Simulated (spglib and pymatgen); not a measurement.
```cif
data_B4Co4Gd2
_chemical_formula_sum 'Gd2 Co4 B4'
_space_group_name_H-M_alt 'I4/mmm'
_space_group_IT_number 139
_space_group_name_Hall '-I 4 2'
_cell_length_a 3.54285
_cell_length_b 3.54285
_cell_length_c 9.56128
_cell_angle_alpha 90.000
_cell_angle_beta 90.000
_cell_angle_gamma 90.000
loop_
_atom_site_label
_atom_site_type_symbol
_atom_site_symmetry_multiplicity
_atom_site_Wyckoff_symbol
_atom_site_fract_x
_atom_site_fract_y
_atom_site_fract_z
_atom_site_occupancy
Gd1 Gd 2 a 0.00000 0.00000 0.00000 1
Co1 Co 4 d 0.00000 0.50000 0.25000 1
B1 B 4 e 0.00000 0.00000 0.34233 1
```

Q: Do the factor-group analysis of the Γ-point phonons.

A: Point group 4/mmm, 5 atoms in the primitive cell, 15 modes. Γ = A1g + B1g + 2Eg + 3A2u + 3Eu. Acoustic: A2u + Eu. IR active: 2A2u + 2Eu. Raman active: A1g + B1g + 2Eg. Silent: none. (Labels as in phonopy's character tables, standard setting.)

Structure: Materials Project mp-610530, relaxed with DFT. By spglib and pymatgen, symprec 0.01 Å.
